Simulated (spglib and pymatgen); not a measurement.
A powder of Co2Ge is hexagonal.

Simulated powder pattern, Cu Kα, λ = 1.54184 Å (kinematic, ideal powder, no thermal factors, no anomalous dispersion; the 18 strongest lines at most, above 1 %, up to 2θ = 90°):

| 2θ (°) | I/Imax (%) |
|---|---|
| 31.36 | 1.8 |
| 35.81 | 9.4 |
| 44.59 | 90 |
| 45.28 | 100 |
| 59.03 | 13 |
| 65.43 | 26 |
| 75.89 | 6.5 |
| 83.14 | 26 |
| 83.63 | 15 |

**Question.** Index the lines and give the lattice centring and cell parameters.

**Answer.** Centring P, a = b = 4.0053 Å, c = 5.0150 Å, α = β = 90.00°, γ = 120.00°. Lines: 31.36° (1 0 -1 1), 35.81° (0002), 44.59° (1 0 -1 2), 45.28° (1 1 -2 0), 59.03° (1 1 -2 2), 65.43° (2 0 -2 2), 75.89° (0004), 83.14° (2 1 -3 2), 83.63° (3 0 -3 0). The structure behind the pattern has space group P6₃/mmc (No. 194); the lines alone need not fix it.

Structure: Materials Project mp-1667, relaxed with DFT. By spglib and pymatgen, symprec 0.01 Å.
